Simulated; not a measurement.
DFT, PBE, plane waves, the program's default PAW files: LaZnGa, atoms displaced (from the phase in space group 194, mp-1018757) (Zn2Ga2La2), 6 atoms. Basis and mesh were picked for this test and aren't claimed converged.

```
Quantity                                                   Value
------------------------------  --------------------------------
cell                            4.49, 4.49, 8.05 Å; 90, 90, 120°
distance to the nearest atom                      2.55 to 3.21 Å
task                                                          md
k mesh                                                     6×6×2
hamiltonian.xc                                               pbe
kind of files                                                paw
scf.occupations.method                               fermi_dirac
scf.occupations.width                                     0.1 eV
output.forces                                               true
md.timestep                                                 1 fs
md.n_steps                                                    12
md.ensemble                                                  nve
md.temperature                                             300 K
md.initial_velocities                          maxwell_boltzmann
md.seed                                                        7
binding of workers (--pin)                                   off
k-point pools (--kpoint-pools)                                 1
memory maximum (--max-ram)                                  8GiB
accuracy                                        medium (default)
basis.precision                                   auto (default)
basis.xc_grid                                        2 (default)
scf.mixing.preconditioner                         auto (default)
scf.convergence.dr2_threshold                    6e-09 (default)
scf.lower_state_search                           light (default)
k-points after symmetry                                       40
bands at the start                                            44
electrons                                                     72
plane waves at Γ                                            2721
cutoff (eV)                                                  420
FFT grid                                                32×32×54
symmetry operations                                            1
```

One run each.

All on 4 threads. Base settings, kept where nothing else is said: scf.eigensolver.kind = auto (default), scf.mixing.algorithm = auto (default) (md.density_extrapolation not set). The settings tried:
- scf.mixing.algorithm = broyden
- md.density_extrapolation = none
- md.density_extrapolation = transplant
- md.density_extrapolation = second_order
- scf.mixing.algorithm = anderson
- the base settings
- scf.eigensolver.kind = davidson

Q: Predict which of these converge in the fewest SCF iterations (all cycles of the run, searches included).

A: Fewest SCF iterations (all cycles of the run, searches included): md.density_extrapolation = second_order (46). Most among those that reach the base run's result: md.density_extrapolation = none (116). All converged.

```json
[
 {"setting": "md.density_extrapolation = second_order", "SCF iterations (all cycles of the run, searches included)": "46", "applications of H to a band": "246099", "end": "converged"},
 {"setting": "the base settings", "SCF iterations (all cycles of the run, searches included)": "63", "applications of H to a band": "298516", "end": "converged"},
 {"setting": "scf.mixing.algorithm = broyden", "SCF iterations (all cycles of the run, searches included)": "64", "applications of H to a band": "287224", "end": "converged"},
 {"setting": "scf.mixing.algorithm = anderson", "SCF iterations (all cycles of the run, searches included)": "64", "applications of H to a band": "290074", "end": "converged"},
 {"setting": "scf.eigensolver.kind = davidson", "SCF iterations (all cycles of the run, searches included)": "67", "applications of H to a band": "471408", "end": "converged"},
 {"setting": "md.density_extrapolation = transplant", "SCF iterations (all cycles of the run, searches included)": "69", "applications of H to a band": "332083", "end": "converged"},
 {"setting": "md.density_extrapolation = none", "SCF iterations (all cycles of the run, searches included)": "116", "applications of H to a band": "436762", "end": "converged"}
]
```

An iteration's cost differs between solvers, so these counts don't give the time.

Keys are those of the program.
